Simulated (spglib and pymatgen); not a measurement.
# Ni$_{2}$W$_{4}$C: a form to analyse

A powder of Ni$_{2}$W$_{4}$C is cubic.

Simulated powder pattern, Ag Kα, λ = 0.560885 Å (kinematic, ideal powder, no thermal factors, no anomalous dispersion; the 18 strongest lines at most, above 1 %, up to 2θ = 30°):

| 2θ (°) | I/Imax (%) |
|---|---|
| 9.90 | 5.9 |
| 11.44 | 4.1 |
| 12.47 | 44 |
| 14.02 | 47 |
| 14.87 | 100 |
| 16.20 | 43 |
| 19.02 | 11 |
| 20.49 | 6.2 |
| 22.06 | 9.3 |
| 22.99 | 4.2 |
| 23.53 | 19 |
| 24.40 | 49 |
| 24.91 | 18 |
| 25.08 | 4.7 |
| 26.23 | 6.5 |
| 28.70 | 21 |
| 29.43 | 9.1 |
| 29.86 | 9.4 |

**Question.** Assign Miller indices and find the cell.

**Answer.** Centring F, a = b = c = 11.259 Å, α = β = γ = 90.00°. Lines: 9.90° (222), 11.44° (400), 12.47° (331), 14.02° (422), 14.87° (511)+(333), 16.20° (440), 19.02° (622), 20.49° (551)+(711), 22.06° (553)+(731), 22.99° (800), 23.53° (733), 24.40° (822)+(660), 24.91° (555)+(751), 25.08° (662), 26.23° (753)+(911), 28.70° (933)+(771), 29.43° (862)+(10 2 0), 29.86° (951)+(773). The structure behind the pattern has space group Fd-3m, origin choice 1 (No. 227); the lines alone need not fix it.

Structure: Materials Project mp-974038, relaxed with DFT. By spglib and pymatgen, symprec 0.01 Å.
